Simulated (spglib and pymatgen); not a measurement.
CaIn$_{4}$Ni in Cmcm

Space group Cmcm (No. 63); a = 4.4239 Å, b = 16.6657 Å, c = 7.3133 Å, α = β = γ = 90.00°

```csv
atom,site,symmetry,x,y,z
Ca,4c,m2m,0.0000,0.1247,0.2500
In,8f,m..,0.0000,0.3122,0.0482
In,4c,m2m,0.0000,0.0726,0.7500
In,4b,2/m..,0.0000,0.5000,0.0000
Ni,4c,m2m,0.0000,0.2260,0.7500
```

How many optical modes are there at Γ, of which symmetry, and which show in IR and Raman spectra?

Point group mmm, 12 atoms in the primitive cell, 36 modes. Γ = 5Ag + 4B1g + B2g + 5B3g + 2Au + 7B1u + 7B2u + 5B3u. Acoustic: B1u + B2u + B3u. IR active: 6B1u + 6B2u + 4B3u. Raman active: 5Ag + 4B1g + B2g + 5B3g. Silent: 2Au. (Labels as in phonopy's character tables, standard setting.)

The structure is the DFT-relaxed one (GGA, GGA+U or r2SCAN) of Materials Project entry mp-672194. (spglib and pymatgen; tolerance 0.01 Å.)
